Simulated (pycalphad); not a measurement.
Source of the numbers: pycalphad with the COST 507 light-alloy database (1999); pressure 1 atm. These are 1990s assessments: newer ones move some temperatures and phases. Amounts are mole fractions of atoms.

Give the equilibrium state of V-27.97Zr (wt.%) at 1527 °C.


```
T = 1800.00 K, P = 101325 Pa, N = 1 mol of atoms
G = -108818 J/mol, H = 54220 J/mol, S = 90.58 J/(mol K)  (SER reference)
chemical potentials (J/mol): V -103790, Zr -132006
phase             fraction       x(V)      x(Zr)
BCC_A2              0.5448     0.9581     0.0419
LIQUID              0.4552     0.6586     0.3414
```

Give the equilibrium state of V-27.97Zr (wt.%) at 927 °C.


```
T = 1200.00 K, P = 101325 Pa, N = 1 mol of atoms
G = -60425 J/mol, H = 25425 J/mol, S = 71.54 J/(mol K)  (SER reference)
chemical potentials (J/mol): V -57603, Zr -73436
phase             fraction       x(V)      x(Zr)
V2ZR                0.5124     0.6667     0.3333
BCC_A2              0.4876     0.9848     0.0152
```

Database names, with the compositions (at.%) that they take in these runs: V2ZR: V 67 Zr 33. BCC_A2 is bcc.
